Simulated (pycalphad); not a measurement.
CALPHAD calculation (pycalphad, COST 507 light-alloy database (1999)), 1 atm. The database dates from 1999; later assessments differ in places, in temperatures and in the compounds included. Amounts are mole fractions of atoms.

Question: Give the equilibrium state of Li-18.1Cu-70.5Al (at.%) at 547 °C.

Answer: LIQUID, fraction 0.820, with 16.6 Cu, 75.0 Al at.%; ALCULI_T1, fraction 0.180, with 25.0 Cu, 50.0 Al at.%.

Question: Give the equilibrium state of Li-18.1Cu-70.5Al (at.%) at 267 °C.

Answer: FCC_A1, fraction 0.359, with 0.09 Cu, 99.03 Al at.%; ALCULI_T1, fraction 0.350, with 25.0 Cu, 50.0 Al at.%; ALCULI_TB, fraction 0.291, with 32.0 Cu, 60.0 Al at.%.

Database names, with the compositions (at.%) that they take in these runs: ALCULI_T1: Al 50 Li 25 Cu 25; ALCULI_TB: Al 60 Cu 32 Li 8. FCC_A1 is fcc.
